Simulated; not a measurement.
# RbTe3Br (built on the sites of a database entry of RbIO3): a soft mode frozen in, part 2 of 2

Wanted: the energy along a soft mode of RbTe3Br (built on the sites of a database entry of RbIO3) and the structure at the end.

DFT PBEsol, scalar-relativistic, plane waves, PAW.

So far, highest frequency on the path or at a solved wavevector (cm⁻¹): step 2 (the dispersion) 141. Also lowest frequency on the path (cm⁻¹): step 2 -106.

The structure was built from a prototype and need not be the compound's stable phase.

### Step 4. The mode frozen in, largest atomic shift 0.6 Å

The atoms are moved along the unstable eigenvector, the largest shift by 0.6 Å, with the cell fixed.

Contents of input.yaml:

```yaml
crystal:
  lattice:
    - [5.6606318166, 5.6606318166, 0.0]
    - [5.6606318166, 0.0, 5.6606318166]
    - [5.6606318166, 0.0, -5.6606318166]
  atoms:
    - { symbol: Rb, position: [-0.0019963314, 0.5009981657, 0.5009981657] }
    - { symbol: Rb, position: [0.0019963314, -0.0009981657, -0.0009981657] }
    - { symbol: Br, position: [0.5, 0.25, 0.75] }
    - { symbol: Br, position: [0.5, 0.75, 0.25] }
    - { symbol: Te, position: [0.5, 0.0529976175, 1.0529976175] }
    - { symbol: Te, position: [0.5, 0.4470023825, 0.4470023825] }
    - { symbol: Te, position: [0.5, 0.0529976175, 0.4470023825] }
    - { symbol: Te, position: [0.5, 0.4470023825, 0.0529976175] }
    - { symbol: Te, position: [0.0, 0.0, 0.5] }
    - { symbol: Te, position: [0.0, 0.5, 0.0] }
kpoints:
  mp_grid: { grid: [6, 6, 6] }
hamiltonian:
  xc: pbesol
scf:
  occupations: { method: methfessel_paxton, width: 0.2 }
output:
  forces: true
  stress: true
  eigenvalues: true
```

Command:

```sh
> dft run input.yaml --threads 8 --pin off --max-ram 14336MiB --backend cpu --events-out ev --progress --plain --runs-dir out
```

Numbers of over 12 decimals in the logs are rounded to 6 here.

Log:

```text
[...]
Crystal: 10 atoms, lattice volume = 362.764 Å³
Basis set: ecut = 420 eV, 7119 PW (Γ), exchange–correlation on 108×108×108 points (8 copies of the dense FFT grid, shifted against one another)
Bands: 77, of which v1, the nominal top of the filled ones, is band 64 counted from 1 (63 counted from 0)
Symmetry: 16 space group operations
[...]
k-points: 30 of 216
[...]
k-point 0: bands = [... 60 lower, 5.6941, 5.7112, 5.7112, 6.0702, 6.5386, 6.5386, 7.2000, 8.7540, ... 9 higher]
  k-point 1: bands = [... 60 lower, 5.5944, 5.6666, 5.7516, 6.3993, 6.4596, 6.4982, 7.1615, 8.3265, ... 9 higher]
  k-point 2: bands = [... 60 lower, 5.5099, 5.8877, 6.0637, 6.3312, 6.4881, 6.7721, 7.4247, 7.4263, ... 9 higher]
  k-point 29: bands = [... 60 lower, 5.2393, 5.2393, 5.2501, 5.3829, 5.3829, 6.0415, 7.1585, 8.7755, ... 9 higher]
[key lines of the parts left out:]
SCF converged after 7 iterations
Free energy (F): -53316.328490 eV
Fermi energy:    6.229597 eV
P = ⅓ Tr σ = 1.1469 GPa (11.469 kbar)
```

Wall time 7.3 s (8 threads of Arm Neoverse V2, shared host); peak memory 1.7 GiB; 56 s of CPU time.

Numbers from this step:

```
pressure                         : 1.147 GPa
energy from the undistorted cell : -134.0 meV/atom
```

The energy, extrapolated to zero smearing, is -133.98 meV/atom against the undistorted cell.

The run ends at a pressure of 1.15 GPa, with forces up to 1.3 eV/Å.

### Step 5. Energy along the mode, all amplitudes (two of the runs are shown above)

An imaginary frequency means negative curvature, so the energy should fall and then rise again as anharmonic terms take over.

Numbers from this step:

| Property | Result |
| --- | --- |
| depth at the lowest point sampled | 134.0 meV/atom |
| largest atomic shift at that point | 0.6 Å |

The energy from the parent by largest atomic shift:

| largest atomic shift (Å) | energy from the parent (meV/atom) |
| --- | --- |
| 0.000 | 0 |
| 0.040 | -0.81 |
| 0.080 | -3.16 |
| 0.140 | -8.99 |
| 0.220 | -19.2 |
| 0.320 | -36.2 |
| 0.450 | -68.6 |
| 0.600 | -134 |

Displacement at unit largest shift by atom:

| atom | x (Å) | y (Å) | z (Å) | size |
| --- | --- | --- | --- | --- |
| Rb1 | 0.00 | -0.02 | 0.00 | 0.02 |
| Rb2 | 0.00 | 0.02 | 0.00 | 0.02 |
| Br3 | 0.00 | 0.00 | 0.00 | 0.00 |
| Br4 | 0.00 | 0.00 | 0.00 | 0.00 |
| Te5 | 1.00 | 0.00 | 0.00 | 1.00 |
| Te6 | -1.00 | 0.00 | 0.00 | 1.00 |
| Te7 | 0.00 | 0.00 | 1.00 | 1.00 |
| Te8 | 0.00 | 0.00 | -1.00 | 1.00 |
| Te9 | 0.00 | 0.00 | 0.00 | 0.00 |
| Te10 | 0.00 | 0.00 | 0.00 | 0.00 |

The lowest of the steps tried is the last one, at 0.6 Å, 134 meV/atom below the parent; the bottom of the well need not coincide with a step.

### Step 6. Relaxation from the frozen mode

Starting from the lowest point found, all atoms and the cell are let go, so that strain and other modes of the same symmetry can join in.

input.yaml: that of step 4 with these lines changed.

```diff
@@ -26 +26,6 @@
   eigenvalues: true
+relax:
+  adjacent_minimum: "off"
+  f_tol: 0.002
+  max_steps: 120
+  cell: { stress_tol: 0.03 }
```

Log:

```text
[...]
Crystal: 10 atoms, lattice volume = 362.764 Å³
Basis set: ecut = 420 eV, 7119 PW (Γ), exchange–correlation on 108×108×108 points (8 copies of the dense FFT grid, shifted against one another)
Bands: 77, of which v1, the nominal top of the filled ones, is band 64 counted from 1 (63 counted from 0)
Symmetry: 16 space group operations
[...]
k-points: 30 of 216
[...]
SCF iter   1: F=—  HF=-53316.349726 eV  |F-HF|=—  |Δ(HF+E_count)|=         —  Δρ=3.86e-3  dr2=9.74e-2  ethr=1.77e-3  ⟨swp⟩=8.6  Hψ=9902  notcnv=0
[...]
SCF iter   7: F=-53316.328490 eV  HF=-53316.328490 eV  |F-HF|=7.16e-8  |Δ(HF+E_count)|=   1.56e-7  S|Δr|=    0.00e0  Δρ=3.29e-6  dr2=9.43e-8  ethr=7.81e-11  ⟨swp⟩=11.5  Hψ=11736  notcnv=0
SCF 1 converged in 7 iterations: F = -53316.328490 eV  dr2 = 9.43e-8
[...]
relax step   1: F+E_penalty+E_count = -53316.32849017 eV  Δ(F+E_penalty+E_count) = +0.000e0 eV  max|allowed force component| = 1.279e0 eV/Å  Δτ_max = 0.0000 Å  P = +1.147 GPa  Ω = 362.764 Å³  (7 SCF iters, dr2 threshold 1.00e-7 eV, accepted)
Crystal: 10 atoms, lattice volume = 372.394 Å³
Basis set: ecut = 420 eV, 7343 PW (Γ), exchange–correlation on 108×108×108 points (8 copies of the dense FFT grid, shifted against one another)
[...]
SCF iter   8: F=-53317.555252 eV  HF=-53317.555252 eV  |F-HF|=2.81e-7  |Δ(HF+E_count)|=   3.50e-6  S|Δr|=    0.00e0  Δρ=1.32e-5  dr2=9.02e-7  ethr=7.81e-10  ⟨swp⟩=11.6  Hψ=12725  notcnv=0
SCF 2 converged in 8 iterations: F = -53317.555252 eV  dr2 = 9.02e-7
[...]
relax step   2: F+E_penalty+E_count = -53317.55525156 eV  Δ(F+E_penalty+E_count) = -1.227e0 eV  max|allowed force component| = 1.116e0 eV/Å  Δτ_max = 0.2000 Å  P = +1.441 GPa  Ω = 372.394 Å³  energy of the carried Pulay correction = -1.080e-3 eV  (8 SCF iters, dr2 threshold 1.00e-6 eV, accepted)
Crystal: 10 atoms, lattice volume = 388.602 Å³
Basis set: ecut = 420 eV, 7647 PW (Γ), exchange–correlation on 108×108×108 points (8 copies of the dense FFT grid, shifted against one another)
[...]
SCF iter   9: F=-53317.792079 eV  HF=-53317.792079 eV  |F-HF|=2.17e-8  |Δ(HF+E_count)|=   2.91e-7  S|Δr|=    0.00e0  Δρ=3.92e-6  dr2=8.94e-8  ethr=7.81e-10  ⟨swp⟩=12.6  Hψ=10692  notcnv=0
SCF 3 converged in 9 iterations: F = -53317.792079 eV  dr2 = 8.94e-8
relax step   3: F+E_penalty+E_count = -53317.79207907 eV  Δ(F+E_penalty+E_count) = -2.368e-1 eV  max|allowed force component| = 1.625e0 eV/Å  Δτ_max = 0.1949 Å  P = +3.065 GPa  Ω = 388.602 Å³  energy of the carried Pulay correction = -2.808e-3 eV  (9 SCF iters, dr2 threshold 1.00e-6 eV, accepted)
[...]
relax step   4: F+E_penalty+E_count = -53318.10505291 eV  Δ(F+E_penalty+E_count) = -3.130e-1 eV  max|allowed force component| = 4.937e-1 eV/Å  Δτ_max = 0.0294 Å  P = -0.949 GPa  Ω = 433.336 Å³  energy of the carried Pulay correction = -7.065e-3 eV  (8 SCF iters, dr2 threshold 1.00e-6 eV, accepted)
[...]
relax step   5: F+E_penalty+E_count = -53318.13745913 eV  Δ(F+E_penalty+E_count) = -3.241e-2 eV  max|allowed force component| = 1.676e-1 eV/Å  Δτ_max = 0.0520 Å  P = -0.475 GPa  Ω = 428.428 Å³  energy of the carried Pulay correction = -6.631e-3 eV  (7 SCF iters, dr2 threshold 1.00e-6 eV, accepted)
[...]
relax step   6: F+E_penalty+E_count = -53318.17779350 eV  Δ(F+E_penalty+E_count) = -4.033e-2 eV  max|allowed force component| = 3.713e-2 eV/Å  Δτ_max = 0.0770 Å  P = +0.063 GPa  Ω = 417.265 Å³  energy of the carried Pulay correction = -5.614e-3 eV  (8 SCF iters, dr2 threshold 1.00e-6 eV, accepted)
[...]
relax step   7: F+E_penalty+E_count = -53318.17798131 eV  Δ(F+E_penalty+E_count) = -1.878e-4 eV  max|allowed force component| = 5.543e-3 eV/Å  Δτ_max = 0.0017 Å  P = +0.000 GPa  Ω = 417.913 Å³  energy of the carried Pulay correction = -5.674e-3 eV  (6 SCF iters, dr2 threshold 8.62e-8 eV, accepted)
[...]
relax step   8: F+E_penalty+E_count = -53318.17800453 eV  Δ(F+E_penalty+E_count) = -2.322e-5 eV  max|allowed force component| = 1.244e-3 eV/Å  Δτ_max = 0.0023 Å  P = -0.000 GPa  Ω = 417.863 Å³  energy of the carried Pulay correction = -5.670e-3 eV  (7 SCF iters, dr2 threshold 1.92e-9 eV, accepted)
Basis set: ecut = 420 eV, 8123 PW (Γ), exchange–correlation on 120×120×120 points (8 copies of the dense FFT grid, shifted against one another)
[...]
SCF iter   9: F=-53318.182848 eV  HF=-53318.182848 eV  |F-HF|=1.46e-11  |Δ(HF+E_count)|=    0.00e0  S|Δr|=    0.00e0  Δρ=5.07e-8  dr2=2.42e-11  ethr=1.00e-12  ⟨swp⟩=6.2  Hψ=9799  notcnv=0
SCF 9 converged in 9 iterations: F = -53318.182848 eV  dr2 = 2.42e-11
relax step   9: F+E_penalty+E_count = -53318.18284790 eV  Δ(F+E_penalty+E_count) = -4.843e-3 eV  max|allowed force component| = 1.152e-3 eV/Å  Δτ_max = 0.0000 Å  P = -0.005 GPa  Ω = 417.863 Å³  stress off target by 4.64e-3 GPa  SCF on the basis re-selected at this cell (its energy is not comparable with the rows above)  (9 SCF iters)
basis re-selected at this cell: Δ(F+E_penalty+E_count) = -4.843e-3 eV, ΔP = -0.004 GPa vs the last step (what re-selecting the basis moved, of the pressure what is left beyond the Pulay correction that the steps carried, after the strain that the cell walked since its last selection, with what the two solves' SCF thresholds leave and, on support functions, any second-order correction that the steps lacked; it is no measure of the basis error at this ecutwfc). The dense FFT grid was sized anew with the basis: this SCF ran on 60×60×60 points, the steps before it on 54×54×54, so part of this shift can come from that change (see relax.cell in the input reference). [rest of the remark cut]
SCF converged after 9 iterations
[...]
Free energy (F): -53318.182848 eV
[...]
Internal energy: -53318.185505 eV  (E = F + TS)
E sigma→0 (E₀):  -53318.183512 eV
Entropy (-TS):   0.002657 eV (0.266 meV/atom)
Fermi energy:    5.004859 eV
[...]
--- Forces (eV/Å), atoms counted from 1 ---
  atom   1  Rb    -0.00000000    -0.00115222     0.00000000
  atom   2  Rb     0.00000000     0.00115222    -0.00000000
  atom   3  Br     0.00000000     0.00000000    -0.00000000
  atom   4  Br     0.00000000    -0.00000000    -0.00000000
  atom   5  Te     0.00075151     0.00000000    -0.00000000
  atom   6  Te    -0.00075151    -0.00000000     0.00000000
  atom   7  Te     0.00000000    -0.00000000     0.00075151
  atom   8  Te    -0.00000000     0.00000000    -0.00075151
  atom   9  Te     0.00000000     0.00000000     0.00000000
  atom  10  Te    -0.00000000    -0.00000000    -0.00000000
  max |Σ_I F_I| component: 2.17e-19 eV/Å
--- Stress (GPa, compression-positive) ---
       -0.004463      -0.000000      -0.000000
       -0.000000      -0.004644       0.000000
       -0.000000       0.000000      -0.004463
  P = ⅓ Tr σ = -0.0045 GPa (-0.045 kbar)
--- Band table (eV; the first three rows and the last of 30) ---
  k-point 0: bands = [... 60 lower, 4.7412, 4.7419, 4.7419, 4.8759, 4.8759, 6.1675, 6.8045, 6.9829, ... 9 higher]
  k-point 1: bands = [... 60 lower, 4.6147, 4.6483, 4.7553, 4.8054, 4.9854, 6.3347, 6.7440, 6.8129, ... 9 higher]
  k-point 2: bands = [... 60 lower, 4.4205, 4.5948, 4.7891, 5.0189, 5.3331, 5.9350, 6.4850, 6.9293, ... 9 higher]
  k-point 29: bands = [... 60 lower, 4.3918, 4.3918, 4.4502, 4.4606, 4.4606, 6.1381, 6.8090, 7.1686, ... 9 higher]
--- Relaxed structure (8 steps of the walk, 8 accepted, 1 SCFs on fresh bases) ---
  F+E_penalty+E_count = -53318.18284790 eV   max|allowed force component| = 1.152e-3 eV/Å   (the final SCF, on the basis selected at the relaxed cell)
  cell:  # Å, volume = 417.8630 Å³
    - [5.954627, 5.892436, 0]
    - [5.954627, 0, 5.954627]
    - [5.954627, 0, -5.954627]
  atoms:
    - { symbol: Rb, position: [-0.042172, 0.521086, 0.521086] }
    - { symbol: Rb, position: [0.042172, -0.021086, -0.021086] }
    - { symbol: Br, position: [0.500000, 0.250000, 0.75] }
    - { symbol: Br, position: [0.500000, 0.75, 0.250000] }
    - { symbol: Te, position: [0.500000, 0.085871, 1.085871] }
    - { symbol: Te, position: [0.500000, 0.414129, 0.414129] }
    - { symbol: Te, position: [0.500000, 0.085871, 0.414129] }
    - { symbol: Te, position: [0.500000, 0.414129, 0.085871] }
    - { symbol: Te, position: [1.6088836977827753e-19, 0.0, 0.5] }
    - { symbol: Te, position: [1.608883697782776e-19, 0.5, 0.0] }
```

Run time: 75 s. Hardware: 8 threads; peak memory 2.1 GiB.

Relaxation path:

| step | energy less that of the first step (eV) | largest force component (eV/Å) | pressure (GPa) | volume (Å³) |
| --- | --- | --- | --- | --- |
| 1 | 0.0000 | 1.2792 | 1.15 | 362.76 |
| 2 | -1.2268 | 1.1161 | 1.44 | 372.39 |
| 3 | -1.4636 | 1.6250 | 3.07 | 388.60 |
| 4 | -1.7766 | 0.4937 | -0.95 | 433.34 |
| 5 | -1.8090 | 0.1676 | -0.48 | 428.43 |
| 6 | -1.8493 | 0.0371 | 0.06 | 417.27 |
| 7 | -1.8495 | 0.0055 | 0.00 | 417.91 |
| 8 | -1.8495 | 0.0012 | 0.00 | 417.86 |
| 9* | -1.8544 | 0.0012 | 0.00 | 417.86 |

Relaxation steps marked * repeat the geometry before them on a plane-wave basis chosen anew for their cell, so energy and pressure can jump there.

The run keeps the 16 symmetry operations that it works with, so distortions that break them were not tested.

| conventional cell, symmetrised | before | after | change |
| --- | --- | --- | --- |
| a (Å) | 8.005 | 8.421 | +5.2 % |
| b (Å) | 8.005 | 8.421 | +5.2 % |
| c (Å) | 11.321 | 11.785 | +4.1 % |
| volume (Å³/atom) | 36.28 | 41.79 | +15.2 % |

The atoms that moved most (Å, as changes of fractional coordinates times the final cell):

| atom | dx | dy | dz | length |
| --- | --- | --- | --- | --- |
| Te5 | 0.391 | 0.000 | 0.000 | 0.391 |
| Te8 | 0.000 | 0.000 | -0.391 | 0.391 |
| Te7 | 0.000 | 0.000 | 0.391 | 0.391 |
| Te6 | -0.391 | 0.000 | 0.000 | 0.391 |
| Rb2 | 0.000 | 0.237 | 0.000 | 0.237 |
| Rb1 | 0.000 | -0.237 | 0.000 | 0.237 |

The relaxed structure:

```xyz
10
Lattice="5.9546 5.8924 0.0000 5.9546 0.0000 5.9546 5.9546 0.0000 -5.9546" Properties=species:S:1:pos:R:3 pbc="T T T"
Rb    5.9546   -0.2485    0.0000
Rb    0.0000    0.2485    0.0000
Br    8.9319    2.9462   -2.9773
Br    8.9319    2.9462    2.9773
Te    9.9546    2.9462   -5.9546
Te    7.9093    2.9462    0.0000
Te    5.9546    2.9462   -1.9547
Te    5.9546    2.9462    1.9547
Te    2.9773    0.0000   -2.9773
Te    2.9773    0.0000    2.9773
```

This step gave:

```yaml
pressure: -0.004524 GPa
volume_per_atom: 41.79 Å³
```

The distorted start has space group I4/mmm; the relaxation ends in I4/mmm.

### Step 7. Outcome

| Item | Value |
| --- | --- |
| unstable mode of the parent | q = (-0.5, -0.5, -0.5), 106i cm⁻¹ |
| depth at the lowest point sampled | 134 meV/atom |
| largest atomic shift at that point | 0.6 Å |
| space group reached (within 0.01 Å) | I4/mmm |
| energy gained over the parent (first relaxation, on the mesh of the frozen mode) | 319 meV/atom |
| volume per atom, phase reached | 41.8 Å³ |

**Reading.** Along this mode the structure falls into I4/mmm, 319 meV/atom below the parent. At the parent's cell the well is 134.0 meV/atom deep on the steps tried, with its lowest point at a shift of 0.6 Å. That is the last step tried, so the steps alone don't bracket the bottom of the well. Relaxing atoms and cell changes the gain by +185.34 meV/atom against the lowest step (energies at zero smearing). The modes of the phase reached were not computed on this path. Of the 4 patterns followed to their end from this parent, this one ends 187 meV/atom above the lowest, Imma. Each path keeps the symmetry of its pattern, so a lower phase may lie along a pattern not tried. With no gap, or one that is small against the smearing, the frequencies hang on the k mesh and the smearing, most of all near Kohn anomalies. The volume moved by more than a tenth on the k mesh of the start, so the energy gain is rough. Spin-orbit coupling is left out, which can matter for the heavy elements here. The starting cell was built on a prototype and not taken from a measurement, so the phase need not exist.

[Logs are printed without paths, hosts, clocks, repeated set-up lines and the standing remarks that a program may print on its own settings, such as how far it seeks lower states.]

[Hosts, paths, dates, database ids (printed as entryN), source tags and the programs' standing remarks are cut or masked in the printed files.]
